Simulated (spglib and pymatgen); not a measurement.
Space group Pnma (No. 62); a = 5.4932 Å, b = 7.4747 Å, c = 5.2358 Å, α = 90.00°, β = 90.00°, γ = 90.00°

```
atom  site  symmetry       x       y       z
----  ----  --------  ------  ------  ------
Gd      4c       .m.  0.0654  0.2500  0.9840
Ni      4b        -1  0.0000  0.0000  0.5000
O       4c       .m.  0.4788  0.2500  0.0882
O       8d         1  0.2017  0.5456  0.2010
```

### Question
Do the factor-group analysis of the Γ-point phonons.

### Answer
Point group mmm, 20 atoms in the primitive cell, 60 modes. Γ = 7Ag + 5B1g + 7B2g + 5B3g + 8Au + 10B1u + 8B2u + 10B3u. Acoustic: B1u + B2u + B3u. IR active: 9B1u + 7B2u + 9B3u. Raman active: 7Ag + 5B1g + 7B2g + 5B3g. Silent: 8Au. (Labels as in phonopy's character tables, standard setting.)

### Question
Can this crystal be polar, piezoelectric or chiral, and how many independent tensor components has it?

### Answer
| Item | Result |
|---|---|
| Point group | mmm |
| Centre of inversion | yes |
| Chiral (Sohncke) group | no |
| Spontaneous polarisation | forbidden |
| Dielectric tensor | 3 independent; non-zero ε11, ε22, ε33 |
| Piezoelectric tensor | all zero |
| Elastic tensor | 9 independent; non-zero C11, C12, C13, C22, C23, C33, C44, C55, C66 |

(Cartesian frame: a along x, b in the xy plane; Voigt indices.)

The structure is the DFT-relaxed one (GGA, GGA+U or r2SCAN) of Materials Project entry mp-505604. Worked out with spglib and pymatgen to 0.01 Å.
